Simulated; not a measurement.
Functionals side by side, with their cost (level): LuBi2ClO4 (P1, 8 atoms in the cell)

Cell: a = 3.8571 Å, b = 3.8571 Å, c = 9.0152 Å, α = 90.00°, β = 90.00°, γ = 90.00°.

Program: an electronic-structure code, default PAW files made with PBE; each row names its functional.

Base settings: basis.ecutwfc = 30.9 Ry; kpoints.mp_grid.grid = 3 3 2; hamiltonian.xc = pbe0; hamiltonian.pseudopotentials = {kind: paw} (the program's default PAW files); scf.occupations.method = fixed.

Differences are taken from PBE0, a reference of convenience: it is no measurement, and no ranking of the functionals follows.

Core times come from one kind of shared machine and are given to one figure; runs under 30 s give none.

The starting cell comes from a database of computed structures (which also holds hypothetical and non-ambient phases and stackings), without a prior relaxation at this level. Its atoms were displaced at random from the sites of space group no. 123. Spin-orbit coupling is off. In the base run, with a pressure of about -3 GPa the cell is away from its equilibrium volume at this level. In the base run, forces exceed 1 eV/Å. The program's pressure includes its estimate of the finite-basis (Pulay) stress. Another mesh or the band path of this cell gives a smaller gap, so this value is not converged in the mesh.

```
level   gap on the mesh less reference (eV)  pressure less reference (GPa)  largest difference in the force on any atom (eV/Å)  core time / reference (rough)
------  -----------------------------------  -----------------------------  --------------------------------------------------  -----------------------------
PBEsol                               -1.818                          -0.49                                               0.591                              –
HSE06                                -0.692                           0.07                                               0.006                            0.7
PBE0                                  0.000                           0.00                                               0.000                              1
```

PBEsol ran in under 30 s, against roughly 100 s for PBE0.

Keys are those of the program.
